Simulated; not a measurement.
## What a tighter setting buys: basis.ecutwfc, a (001) slab of YN (parent structure as set up here; 6 atoms in the cell)

```
CELL_PARAMETERS angstrom
      3.62432     0.00000     0.00000
     -1.81216     3.13876     0.00000
      0.00000     0.00000    18.91930
ATOMIC_POSITIONS crystal
  Y  0.71980 0.00000 0.53657
  Y  0.00000 0.71980 0.39028
  Y  0.28020 0.28020 0.68286
  N  0.48890 0.00000 0.31714
  N  0.00000 0.48890 0.60972
  N  0.51110 0.51110 0.46343
```

Computed with PBE (plane waves, PAW).

Base settings: basis.ecutwfc = 30.9 Ry; kpoints.mp_grid.grid = 9 9 1; hamiltonian.xc = pbe; hamiltonian.pseudopotentials = {kind: paw}, with the files named one by one; scf.occupations.method = fermi_dirac; scf.occupations.width = 0.0037 Ry.

Misses are taken against the tightest run, 61.7 Ry, which need not be fully converged itself. The energy is the free energy per atom.

The count of work is k-points × plane waves × bands × iterations; it is no time, and leaves out set-up, grids and terms that scale otherwise. Core times come from one kind of shared machine and are given to one figure; runs under 30 s give none.

The starting cell was generated: these elements placed on a structure prototype, without a prior relaxation; it need not be a known phase or ordering of this composition. The slab is cut from that crystal, and its faces are unrelaxed. Spin polarisation is off, though cut faces can carry moments; the slab shows no gap. The two faces of this cut differ, and no dipole correction was used. In the base run, forces exceed 1 eV/Å.

The runs (basis.ecutwfc): 12.5 Ry | 15.4 Ry | 18.4 Ry | 21.7 Ry | 24.6 Ry | 27.9 Ry | 30.9 Ry | 35.6 Ry | 40.1 Ry | 46.3 Ry | 54 Ry | 61.7 Ry.

Which is the coarsest setting among those run that, with all tighter ones, holds the energy within 10 meV/atom of the reference, and what does it save?

30.9 Ry, off by 2.6 meV/atom; it needs 0.35 of the reference's count of work.

Which is the coarsest setting among those run that, with all tighter ones, holds the energy within 0.5 meV/atom of the reference, and what does it save?

35.6 Ry, off by 0.36 meV/atom; it needs 0.44 of the reference's count of work and about 0.4 of the reference's time.

What does the step from 12.5 Ry to 27.9 Ry buy?

It takes the miss in the energy from 3900 to 11 meV/atom, for 3.8 times the count of work.

```tsv
basis.ecutwfc	energy less reference (meV/atom)	largest difference in the force on any atom (eV/Å)	count of work / reference	core time / reference (rough)
12.5 Ry	3927.76	1.054	0.078	–
15.4 Ry	1434.91	0.161	0.13	–
18.4 Ry	508.70	0.090	0.16	–
21.7 Ry	156.51	0.033	0.21	–
24.6 Ry	49.00	0.007	0.26	–
27.9 Ry	11.40	0.001	0.30	–
30.9 Ry	2.55	0.001	0.35	–
35.6 Ry	0.36	0.000	0.44	0.4
40.1 Ry	0.26	0.000	0.51	0.5
46.3 Ry	0.11	0.000	0.65	0.6
54 Ry	0.04	0.000	0.80	0.8
61.7 Ry	0.00	0.000	1.0	1
```

Keys are those of the program.
